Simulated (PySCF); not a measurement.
Gas-phase reaction: 4 Al(CH₃)₂Cl ⇌ 2 Al(CH₃)₃ + 2 AlHCl₂ + C₂H₄

Method: PySCF energies plus ideal-gas RRHO corrections (1 bar). † marks an energy on the PBE0/def2-TZVP geometry and frequencies; other levels use their own. CCSD(T) freezes the core. 6-31G* has spherical d functions here. All species are closed-shell singlets. B3LYP is the form with VWN-RPA correlation. Methyl groups turn as free rotors in Al(CH₃)₂Cl, Al(CH₃)₃. Al(CH₃)₂Cl, AlHCl₂: computed as isolated molecules; such fragments, hydroxides, amides, oligomers or adducts are transient or little studied in the gas. CCSD(T) isn't extrapolated to the basis-set limit. The harmonic model lacks anharmonicity and excited electronic states, which grow with temperature; levels with a mode under 35 cm⁻¹ are left out.

| level | ΔE electronic, kJ | ΔH°(298 K), kJ | ΔS°(298 K), J/K | ΔG°(1600 K), kJ |
|---|---|---|---|---|
| B3LYP/6-31G* | 245 | 226 | 111 | 51 |
| CCSD(T)/def2-SVP† | 222 | 204 | 111 | 31 |
| PBE0/def2-TZVP | 257 | 239 | 111 | 66 |
| r2SCAN/def2-TZVP† | 258 | 240 | 111 | 68 |
| LDA/def2-TZVP† | 285 | 267 | 111 | 94 |
ΔH° is lowest at CCSD(T)/def2-SVP† and highest at LDA/def2-TZVP†. No reference value is set beside these.
